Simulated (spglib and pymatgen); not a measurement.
Space group P6₃/mcm (No. 193); a = 8.4748 Å, b = 8.4748 Å, c = 6.2480 Å, α = 90.00°, β = 90.00°, γ = 120.00°

```csv
atom,site,symmetry,x,y,z
Y,4d,3.2,0.3333,0.6667,0.0000
Y,6g,m2m,0.2501,0.2501,0.2500
Si,6g,m2m,0.6112,0.6112,0.2500
H,2b,-3.m,0.0000,0.0000,0.0000
```

Q: Expand the sites to the full conventional cell.

A: 18 atoms, in fractional coordinates:

| atom | x | y | z |
|---|---|---|---|
| Y | 0.3333 | 0.6667 | 0.0000 |
| Y | 0.3333 | 0.6667 | 0.5000 |
| Y | 0.6667 | 0.3333 | 0.0000 |
| Y | 0.6667 | 0.3333 | 0.5000 |
| Y | 0.0000 | 0.2500 | 0.7500 |
| Y | 0.0000 | 0.7500 | 0.2500 |
| Y | 0.2500 | 0.0000 | 0.7500 |
| Y | 0.2500 | 0.2500 | 0.2500 |
| Y | 0.7500 | 0.0000 | 0.2500 |
| Y | 0.7500 | 0.7500 | 0.7500 |
| Si | 0.0000 | 0.3888 | 0.2500 |
| Si | 0.0000 | 0.6112 | 0.7500 |
| Si | 0.3888 | 0.0000 | 0.2500 |
| Si | 0.3888 | 0.3888 | 0.7500 |
| Si | 0.6112 | 0.0000 | 0.7500 |
| Si | 0.6112 | 0.6112 | 0.2500 |
| H | 0.0000 | 0.0000 | 0.0000 |
| H | 0.0000 | 0.0000 | 0.5000 |

Structure: Materials Project mp-1189066, relaxed with DFT. (spglib and pymatgen; tolerance 0.01 Å.)
